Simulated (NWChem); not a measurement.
```json
[
 {"": "A", "SMILES": "N1[Si@H](O)[SiH2]C=1", "formula": "CH5NOSi2", "geometry optimised at": "B3LYP/6-31G* (spherical d)"},
 {"": "B", "SMILES": "O=C=N[SiH2][SiH3]", "formula": "CH5NOSi2", "geometry optimised at": "B3LYP/6-31G* (spherical d)"},
 {"": "C", "SMILES": "N#CO[SiH2][SiH3]", "formula": "CH5NOSi2", "geometry optimised at": "B3LYP/6-31G* (spherical d)"},
 {"": "D", "SMILES": "C=C(F)F", "formula": "C2H2F2", "geometry optimised at": "B3LYP/6-31G* (spherical d)"}
]
```

Problem. Rank by dipole moment, lowest first, as NWChem gives it at B3LYP/def2-TZVP. Flexible species stand in one conformer each, which need not be the lowest.

Solution. A (0.98 D), D (1.26 D), B (2.32 D), C (4.68 D)
